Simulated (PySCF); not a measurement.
Gas-phase reaction: 6 H3SiOH + 3 C3O2 → 3 CH3Si(OH)3 + Si3O3 + C6H6

Energies from PySCF (xtb for GFN2), thermal terms from the rigid-rotor harmonic-oscillator model, ideal gas at 1 bar. † marks an energy on the PBE0/def2-TZVP geometry and frequencies; other levels use their own. 6-31G* has spherical d functions here. All species are closed-shell singlets. B3LYP is the form with VWN-RPA correlation. No R ln 2 is added for the mirror-image form of CH3Si(OH)3. H3SiOH, CH3Si(OH)3, Si3O3: computed as isolated molecules; such fragments, hydroxides, amides, oligomers or adducts are transient or little studied in the gas. The harmonic model lacks anharmonicity and excited electronic states, which grow with temperature; levels with a mode under 35 cm⁻¹ are left out. Internal rotation in H3SiOH, CH3Si(OH)3 is treated as a harmonic vibration of one conformer, which makes the entropy rough. Soft modes under 120 cm⁻¹ make the harmonic entropy rough for C3O2, Si3O3. Warning, point group unlike the PBE0 one: CH3Si(OH)3 (GFN2-xTB).

```csv
level,"ΔE electronic, kJ","ΔH°(298 K), kJ","ΔS°(298 K), J/K","ΔG°(800 K), kJ"
B3LYP/6-31G*,-1657,-1525,-666,-996
B3LYP/def2-TZVP†,-1722,-1586,-721,-1012
BLYP/def2-TZVP†,-1543,-1407,-721,-833
GFN2-xTB,-1149,-1005,-692,-447
HF/def2-TZVP†,-1855,-1719,-721,-1145
PBE/def2-SVP,-1537,-1408,-653,-890
PBE/def2-TZVP†,-1681,-1545,-721,-971
PBE0/def2-TZVP,-1855,-1720,-721,-1145
LDA/def2-TZVP†,-1982,-1846,-721,-1272
ωB97M-V/def2-TZVP†,-1993,-1857,-721,-1283
ωB97X-V/def2-TZVP†,-1928,-1792,-721,-1218
```
ΔH° is lowest at ωB97M-V/def2-TZVP† and highest at GFN2-xTB. No reference value is set beside these.
